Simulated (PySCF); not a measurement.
Gas-phase reaction: B₂H₆ + 2 BF₂OH = BF(OH)₂ + 3 BH₂F

Computed with PySCF and rigid-rotor harmonic-oscillator thermochemistry at 1 bar. † marks an energy on the PBE0/def2-TZVP geometry and frequencies; other levels use their own. CCSD(T) freezes the core. 6-31G* has spherical d functions here. All species are closed-shell singlets. BF₂OH, BF(OH)₂, BH₂F: computed as isolated molecules; such fragments, hydroxides, amides, oligomers or adducts are transient or little studied in the gas. CCSD(T) isn't extrapolated to the basis-set limit; its ΔH°(298 K) is 163.8 kJ in def2-SVP and 170.7 kJ in def2-TZVPP. The harmonic model lacks anharmonicity and excited electronic states, which grow with temperature; levels with a mode under 35 cm⁻¹ are left out. Internal rotation in BF₂OH, BF(OH)₂ is treated as a harmonic vibration of one conformer, which makes the entropy rough.

ΔH° and ΔS° at 298 K: BLYP/def2-TZVP† 140 kJ, 166 J/K; CCSD(T)/def2-SVP† 164 kJ, 166 J/K; HF/6-31G* 100 kJ, 168 J/K; HF/def2-TZVP† 97 kJ, 166 J/K; M06-2X/def2-TZVP† 176 kJ, 166 J/K.

Question: With the heat capacities included, give log10 K (1 bar) at 600, 800, 1800, 2000, 2500 K from BLYP/def2-TZVP†, CCSD(T)/def2-SVP†, HF/6-31G*, HF/def2-TZVP†, M06-2X/def2-TZVP†.

Answer: 
```csv
T (K),BLYP/def2-TZVP†,CCSD(T)/def2-SVP†,HF/6-31G*,HF/def2-TZVP†,M06-2X/def2-TZVP†
600,-3.5,-5.6,0.1,0.2,-6.6
800,-0.5,-2.1,2.3,2.3,-2.8
1800,4.3,3.6,5.6,5.5,3.3
2000,4.7,4.0,5.9,5.8,3.7
2500,5.3,4.8,6.3,6.2,4.5
```
